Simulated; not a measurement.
# Ca on Cu(110): change of the work function, part 4 of 4

Wanted: Δφ(θ) for Ca/Cu(110), starting from the hollow site.

Plane-wave DFT, PBE, built-in PAW.

So far, work function, upper face (eV): step 2 (the clean slab) 4.43; step 3 (37 atoms, coverage 0.111 ML, cell 3x3) 3.02; step 4 (17 atoms, coverage 0.25 ML, cell 2x2) 2.26.

**5. Adsorbate added, k-mesh 6×6×1, coverage 0.5 ML (continued)**

Step by step:

| step | energy less that of the first step (eV) | largest force component (eV/Å) |
| --- | --- | --- |
| 1 | 0.0000 | 0.8655 |
| 2 | -0.3072 | 0.5695 |
| 3 | -0.4481 | 0.1004 |
| 4 | -0.4540 | 0.0384 |
| 5 | -0.4547 | 0.0029 |

The run keeps the 8 symmetry operations that it works with, so distortions that break them were not tested.

The atoms that moved most (Å):

| atom | dx | dy | dz | length |
| --- | --- | --- | --- | --- |
| Ca18 | 0.000 | 0.000 | -0.419 | 0.419 |
| Ca17 | 0.000 | 0.000 | -0.419 | 0.419 |
| Cu3 | 0.000 | 0.000 | -0.038 | 0.038 |
| Cu11 | 0.000 | 0.000 | -0.038 | 0.038 |
| Cu12 | 0.000 | -0.021 | 0.022 | 0.030 |
| Cu4 | 0.000 | -0.021 | 0.022 | 0.030 |
| Cu8 | 0.000 | 0.021 | 0.022 | 0.030 |
| Cu16 | 0.000 | 0.021 | 0.022 | 0.030 |

Final coordinates:

```xyz
18
Lattice="7.2200 0.0000 0.0000 0.0000 5.1053 0.0000 0.0000 0.0000 24.0704" Properties=species:S:1:pos:R:3
Cu    1.8050    1.2763    9.0000
Cu    0.0000    0.0000   10.2763
Cu    1.8050    1.2763   11.5909
Cu    0.0000   -0.0208   12.8167
Cu    1.8050    3.8290    9.0000
Cu    0.0000    2.5527   10.2763
Cu    1.8050    3.8290   11.6033
Cu    0.0000    2.5735   12.8167
Cu    5.4150    1.2763    9.0000
Cu    3.6100    0.0000   10.2763
Cu    5.4150    1.2763   11.5909
Cu    3.6100   -0.0208   12.8167
Cu    5.4150    3.8290    9.0000
Cu    3.6100    2.5527   10.2763
Cu    5.4150    3.8290   11.6033
Cu    3.6100    2.5735   12.8167
Ca    1.8050    1.2763   14.6511
Ca    5.4150    1.2763   14.6511
```

The density of states has structure finer than the step of the table below, so its rows give means over 0.5 eV, whole bins alone (the curve runs from -8 to 1.98 eV). Peaks (eV: height): -2.92: 85.0, -2.80: 80.5, -2.38: 77.0, -2.23: 102, -1.89: 84.0, -1.71: 89.6, -1.62: 105.

Table of density of states by energy, zero at the Fermi level; means over each step:

| energy (eV) | density of states (states/eV a cell) |
| --- | --- |
| -7.5 | 1.60 |
| -7.0 | 1.75 |
| -6.5 | 1.85 |
| -6.0 | 2.40 |
| -5.5 | 4.62 |
| -5.0 | 6.53 |
| -4.5 | 16.3 |
| -4.0 | 29.7 |
| -3.5 | 38.4 |
| -3.0 | 61.9 |
| -2.5 | 56.3 |
| -2.0 | 70.6 |
| -1.5 | 49.2 |
| -1.0 | 8.36 |
| -0.5 | 5.25 |
| 0.0 | 9.63 |
| 0.5 | 7.75 |
| 1.0 | 8.79 |
| 1.5 | 12.1 |

The relaxation took 5 steps and lowered the energy by 0.45 eV; the largest force on the free atoms ends at 0.0029 eV/Å.

The covered face has 2.59 eV, -1.84 eV against the clean one; the bare back face has moved by -0.08 eV, a measure of how thin the slab is.

**6. The covered slab, k-mesh 12×12×1, coverage 1 ML**

System of this step: Ca/Cu(110). The cell holds 5 atoms: 4 Cu and 1 Ca. Cell: a = 3.610 Å, b = 2.553 Å, c = 24.070 Å, α = 90.0°, β = 90.0°, γ = 90.0°. Vacuum lies along c.

Another coverage, to see how the dipoles act on each other as their distance changes.

input.yaml

```yaml
crystal:
  lattice:
    - [3.61, 0.0, 0.0]
    - [0.0, 2.5526554801, 0.0]
    - [0.0, 0.0, 24.0703615366]
  atoms:
    - { symbol: Cu, position: [0.5, 0.5, 0.3739038147] }
    - { symbol: Cu, position: [0.0, 0.0, 0.4269286826] }
    - { symbol: Cu, position: [0.5, 0.5, 0.4831126303] }
    - { symbol: Cu, position: [0.0, 0.0, 0.5315682867] }
    - { symbol: Ca, position: [0.5, 0.5, 0.6260961853] }
kpoints:
  mp_grid: { grid: [12, 12, 1] }
hamiltonian:
  xc: pbe
scf:
  occupations: { method: fermi_dirac, width: 0.1 }
  convergence: { dr2_threshold: 1.0e-08 }
efield:
  axis: 3
  dipole_correction: true
  ramp_position: 0.97
  ramp_width: 0.06
relax:
  f_tol: 0.02
  max_steps: 60
  constraints: [{ sites: [0, 1] }]
output:
  write_potential: true
  write_density: true
  volumetric_format: npy
```

Started as:

```bash
dft run input.yaml --threads 4 --pin off --max-ram 16384MiB --backend cpu --events-out ev --progress --plain --runs-dir out
```

Numbers of over 12 decimals in the logs are rounded to 6 here.

Output:

```text
[...]
Crystal: 5 atoms, lattice volume = 221.810 Å³
Basis set: ecut = 420 eV, 4353 PW (Γ), exchange–correlation on 50×36×324 points (8 copies of the dense FFT grid, shifted against one another)
Bands: 52, of which v1, the nominal top of the filled ones, is band 43 counted from 1 (42 counted from 0)
Symmetry: 4 space group operations
[...]
--- Relaxed structure (5 steps of the walk, 5 accepted, 0 SCFs on fresh bases) ---
  F+E_penalty+E_count = -28315.30272388 eV   max|allowed force component| = 2.227e-3 eV/Å
  atoms:
    - { symbol: Cu, position: [0.5, 0.5, 0.3739038147] }
    - { symbol: Cu, position: [0.0, 0.0, 0.426929] }
    - { symbol: Cu, position: [0.5, 0.5, 0.481328] }
    - { symbol: Cu, position: [0.0, 0.0, 0.533000] }
    - { symbol: Ca, position: [0.5, 0.5, 0.610879] }
[key lines of the parts left out:]
SCF converged after 9 iterations
Free energy (F): -28315.302724 eV
Fermi energy:    2.054296 eV
Dipole field:    D = 0.036098 V/Å  (p = 0.044249 e·Å, saw-weighted, corrected)
Work function:   Φ+ = 3.5042 eV   Φ− = 4.3731 eV
```

It took 95 s on 4 threads of Arm Neoverse V1, shared host; peak memory 0.78 GiB.

Relaxation path:

| step | energy less that of the first step (eV) | largest force component (eV/Å) |
| --- | --- | --- |
| 1 | 0.0000 | 0.7641 |
| 2 | -0.1297 | 0.3415 |
| 3 | -0.1605 | 0.0976 |
| 4 | -0.1620 | 0.0234 |
| 5 | -0.1621 | 0.0022 |

The run keeps the 4 symmetry operations that it works with, so distortions that break them were not tested.

The atoms that moved most (Å):

| atom | dx | dy | dz | length |
| --- | --- | --- | --- | --- |
| Ca5 | 0.000 | 0.000 | -0.366 | 0.366 |
| Cu3 | 0.000 | 0.000 | -0.043 | 0.043 |
| Cu4 | 0.000 | 0.000 | 0.034 | 0.034 |

The relaxed structure:

```xyz
5
Lattice="3.6100 0.0000 0.0000 0.0000 2.5527 0.0000 0.0000 0.0000 24.0704" Properties=species:S:1:pos:R:3
Cu    1.8050    1.2763    9.0000
Cu    0.0000    0.0000   10.2763
Cu    1.8050    1.2763   11.5858
Cu    0.0000    0.0000   12.8295
Ca    1.8050    1.2763   14.7041
```

The relaxation took 5 steps and lowered the energy by 0.16 eV; the largest force on the free atoms ends at 0.0022 eV/Å.

The covered face has 3.50 eV, -0.93 eV against the clean one; the bare back face has moved by -0.05 eV, a measure of how thin the slab is.

**7. Work function against coverage**

This step: plane-wave DFT, PBE, built-in PAW; work function against coverage.

The runs are now put side by side.

Numbers from this step:

* work function of the clean face: 4.434 eV
* largest change of the work function: -2.176 eV

Work function of the covered face against coverage:

| coverage (adsorbates/nm²) | work function of the covered face (eV) |
| --- | --- |
| 0.00 | 4.43 |
| 1.21 | 3.02 |
| 2.71 | 2.26 |
| 5.43 | 2.59 |
| 10.85 | 3.50 |

The dipole per adsorbate comes from the change of the cell's dipole. Coverage, by row:

| coverage (1/nm²) | coverage (ML) | work function (eV) | change (eV) | dipole per adsorbate, positive end outwards (debye) | mean height of the added atoms over the highest substrate atom (Å) |
| --- | --- | --- | --- | --- | --- |
| 1.206 | 0.1111 | 3.018 | -1.416 | 3.14 | 1.736 |
| 2.713 | 0.25 | 2.258 | -2.176 | 2.114 | 1.712 |
| 5.426 | 0.5 | 2.594 | -1.84 | 0.861 | 1.834 |
| 10.85 | 1 | 3.504 | -0.9298 | 0.214 | 1.875 |

**8. What came out**

```
work function of the clean face                        : 4.43 eV
work function at 0.11 ML                               : 3.02 eV
work function at 0.25 ML                               : 2.26 eV
work function at 0.5 ML                                : 2.59 eV
work function at 1 ML                                  : 3.50 eV
dipole per adsorbate at 0.11 ML, positive end outwards : 3.14 D
```

**Reading.** Ca lowers the work function of Cu(110) at the lowest coverage, by 1.42 eV: the adsorbate layer has its positive end outwards. The dipole per adsorbate falls from 3.14 to 0.21 D as the layer fills. Neighbouring dipoles depolarise each other, and heights and bonding change with coverage too. The work function passes a minimum near 0.25 ML among the coverages run and rises again. At the highest coverage the adsorbates are pressed to about 2.6 Å, closer than unbonded atoms of this kind usually come, so a real layer may not reach it. The slab has 4 layers, at the tabulated experimental lattice constant, one starting site was run, and quantum-size effects of a slab this thin can reach one or two tenths of an eV.

[Logs are printed without paths, hosts, clocks, repeated set-up lines and the standing remarks that a program may print on its own settings, such as how far it seeks lower states.]

[Hosts, paths, dates, database ids (printed as entryN), source tags and the programs' standing remarks are cut or masked in the printed files.]

[Maps of the electrostatic potential energy from the program leave out the sawtooth potential of an applied field or a dipole correction, so their vacuum need not be flat; planar profiles and work functions include it.]

[The density of states shown here was stored with 400 of the rows of the run's finer table, so its peaks can read low, often by over a quarter, or be missed, and its means over a window can be off by a tenth or more.]
